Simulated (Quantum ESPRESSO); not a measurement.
K2NaLaCl6, space group Fm-3m (No. 225):

```
K2LaNaCl6
1.0
    0.00000     5.49478     5.49478
    5.49478     0.00000     5.49478
    5.49478     5.49478     0.00000
K Na La Cl
2 1 1 6
Direct
  0.75000   0.75000   0.75000
  0.25000   0.25000   0.25000
  0.50000   0.50000   0.50000
  0.00000   0.00000   0.00000
  0.74893   0.25107   0.25107
  0.25107   0.74893   0.74893
  0.25107   0.74893   0.25107
  0.74893   0.25107   0.74893
  0.25107   0.25107   0.74893
  0.74893   0.74893   0.25107
```
Geometry: a computed entry of the Materials Project; it was not checked against measured cells. It is K2NaLaCl6 in Fm-3m; whether this form has been observed was not checked. Stability against distortions was not tested. The run has no spin polarisation.

```json
[
 {"site": "K", "Wyckoff letter": "c", "site symmetry": "-43m"},
 {"site": "Na", "Wyckoff letter": "b", "site symmetry": "m-3m"},
 {"site": "La", "Wyckoff letter": "a", "site symmetry": "m-3m"},
 {"site": "Cl", "Wyckoff letter": "e", "site symmetry": "4mm"}
]
```

Cores are frozen. Against all-electron runs on small test molecules, this scheme's |Vzz| missed by −3 to −9 % on Cl.

Where does symmetry force the field gradient to vanish or to be axial, and what does PBE PAW (JTH datasets; density from pw.x of a modified build of Quantum ESPRESSO, gradients reconstructed from it by a script) give?


| site | by symmetry | Vzz (a.u.) | η_Q |
|---|---|---|---|
| K | vanishes (cubic site) | 0 | – |
| Na | vanishes (cubic site) | 0 | – |
| La | vanishes (cubic site) | 0 | – |
| Cl | axial, η = 0 (an axis of order 3 or more) | 0.147 | 0.00 |
